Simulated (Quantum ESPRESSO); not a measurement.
**An isovalent swap in Li2O: field gradients**

Host, cell and atoms relaxed with PBE and no dispersion term (field gradients by PBE PAW (JTH datasets; density from pw.x of a modified build of Quantum ESPRESSO, gradients reconstructed from it by a script), 22.5 Ha, k-mesh 5×5×5 through Γ):

```csv
site,site symmetry,Vzz (a.u.),η_Q,∣C_Q∣ (MHz)
"Li (atoms 1, 2, 4, 5, 7, 8, …)",-43m,0,–,0 (⁷Li)
"O (atoms 3, 6, 9, 12)",m-3m,0,–,0 (¹⁷O)
```

Its cell: a = b = c = 4.626 Å, α = β = γ = 90.00°.

Changed cell (atom 1 is the new one; 30 Ha, k-mesh 5×5×5 through Γ):

```xyz
12
Lattice="4.7822 0.0000 0.0000 0.0000 4.7822 0.0000 0.0000 0.0000 4.7822" Properties=species:S:1:pos:R:3 pbc="T T T"
Na     1.1955     1.1955     3.5866
Li     1.1955     3.5866     3.5866
O     -0.0575    -0.0575     0.0575
Li     1.1955     3.5866     1.1955
Li     1.1955     1.1955     1.1955
O     -0.0575     2.4486     2.3336
Li     3.5866     1.1955     1.1955
Li     3.5866     3.5866     1.1955
O      2.4486    -0.0575     2.3336
Li     3.5866     3.5866     3.5866
Li     3.5866     1.1955     3.5866
O      2.4486     2.4486     0.0575
```
The cell was made here from a computed Materials Project entry: one of 8 Li replaced by Na, cell and atoms relaxed (PBE without dispersion, pw.x of Quantum ESPRESSO, symmetry kept). The parent is Li2O in Fm-3m. The swapped cell is a model, not a known phase. Stability against distortions was not tested.

Quadrupole moments taken as inputs (sizes, barn, from the tables of PySCF and pymatgen): ⁷Li 0.0401, ¹⁷O 0.0256, ²³Na 0.104.

Principal values are ordered |Vxx| ≤ |Vyy| ≤ |Vzz|, η = (Vxx − Vyy)/Vzz, and C_Q = eQVzz/h is given by its size. Cores are frozen. Against all-electron runs on small test molecules, this scheme's |Vzz| missed by −2 to +6 % on O.

What do the sites of the changed cell show?


```json
[
 {"site": "Na (atom 1)", "distance to atom 1 (Å)": "–", "Vzz (a.u.)": "0", "η_Q": "–", "∣C_Q∣ (MHz)": "0"},
 {"site": "Li1 (atoms 2, 5, 11)", "distance to atom 1 (Å)": "2.39", "Vzz (a.u.)": "under 0.02", "η_Q": "–", "∣C_Q∣ (MHz)": "under 0.19"},
 {"site": "O (atoms 3, 6, 9, 12)", "distance to atom 1 (Å)": "2.17", "Vzz (a.u.)": "-0.203", "η_Q": "0.00", "∣C_Q∣ (MHz)": "1.22"},
 {"site": "Li2 (atoms 4, 7, 10)", "distance to atom 1 (Å)": "3.38", "Vzz (a.u.)": "under 0.02", "η_Q": "–", "∣C_Q∣ (MHz)": "under 0.19"},
 {"site": "Li3 (atom 8)", "distance to atom 1 (Å)": "4.14", "Vzz (a.u.)": "0", "η_Q": "–", "∣C_Q∣ (MHz)": "0"}
]
```
The swap repeats in every cell, so this is an ordered compound and not a dilute impurity.
